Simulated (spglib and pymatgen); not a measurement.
Zn3Au structure problem

This cell was written in a non-standard basis with a shifted origin.

```
CELL_PARAMETERS angstrom
      2.73215    -4.73221     0.00000
     -2.73215     4.73221    -4.60341
      8.19644    -4.73221     4.60341
ATOMIC_POSITIONS crystal
  Au 0.73405 0.59064 0.31584
  Au 0.56738 0.42397 0.64918
  Zn 0.06580 0.42715 0.65235
  Zn 0.06580 0.92239 0.14759
  Zn 0.23563 0.58747 0.31267
  Zn 0.57055 0.92239 0.14759
  Zn 0.23563 0.09223 0.81743
  Zn 0.73088 0.09223 0.81743
```

Task: Find the space group, the conventional cell and the occupied Wyckoff positions.

Result: Hexagonal, point group 6/mmm, Pearson symbol hP8; the primitive cell holds 8 atoms. Sites, in one of the equivalent choices of origin:

Space group P6₃/mmc (No. 194); a = b = 5.4643 Å, c = 4.6034 Å, α = β = 90.00°, γ = 120.00°

| atom | site | symmetry | x | y | z |
|---|---|---|---|---|---|
| Zn | 6h | mm2 | 0.1651 | 0.3302 | 0.2500 |
| Au | 2d | -6m2 | 0.6667 | 0.3333 | 0.2500 |

Structure: Materials Project mp-1188000, relaxed with DFT. Analysis: spglib and pymatgen, 0.01 Å.
